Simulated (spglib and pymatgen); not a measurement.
**Cu(NO$_{3}$)$_{2}$ in Pmn2₁**

Space group Pmn2₁ (No. 31); a = 11.1167 Å, b = 5.0255 Å, c = 8.3167 Å, α = β = γ = 90.00°

```tsv
atom	site	symmetry	x	y	z
Cu	4b	1	0.2489	0.2315	0.7459
N	2a	m..	0.0000	0.2321	0.7892
N	4b	1	0.2095	0.2275	0.4145
N	2a	m..	0.0000	0.7733	0.2159
O	4b	1	0.0966	0.8460	0.1442
O	4b	1	0.2846	0.0222	0.9415
O	4b	1	0.0967	0.3362	0.8438
O	2a	m..	0.0000	0.6491	0.3420
O	4b	1	0.3002	0.6175	0.0339
O	2a	m..	0.0000	0.0478	0.6929
O	4b	1	0.2132	0.3160	0.2759
```

Task: How many optical modes are there at Γ, of which symmetry, and which show in IR and Raman spectra?

Result: Point group mm2, 36 atoms in the primitive cell, 108 modes. Γ = 29A1 + 25A2 + 25B1 + 29B2. Acoustic: A1 + B1 + B2. IR active: 28A1 + 24B1 + 28B2. Raman active: 28A1 + 25A2 + 24B1 + 28B2. Silent: none. (Labels as in phonopy's character tables, standard setting.)

Structure: Materials Project mp-640926, relaxed with DFT. By spglib and pymatgen, symprec 0.01 Å.
